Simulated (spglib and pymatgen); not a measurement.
CaTiO$_{3}$: tetragonal, a = 5.3715 Å, b = 5.3715 Å, c = 7.7922 Å, α = 90.00°, β = 90.00°, γ = 90.00°.

Q: Compute d for (232) and (-2 1 1) and their interplanar angle.

A: d(232) = 1.392 Å, d(-2 1 1) = 2.296 Å, angle between normals 90.3°; both lie in the zone [1 -6 8].

Q: Compute d for (3 3 -2) and (232) and their interplanar angle.

A: d(3 3 -2) = 1.204 Å, d(232) = 1.392 Å, angle between normals 40.5°; both lie in the zone [12 -10 3].

Q: Give the spacings of the planes (3 0 -2) and (230) and the angle between them.

A: d(3 0 -2) = 1.627 Å, d(230) = 1.490 Å, angle between normals 59.7°; both lie in the zone [6 -4 9].

Structure: Materials Project mp-3442, relaxed with DFT. Worked out with spglib and pymatgen to 0.01 Å.
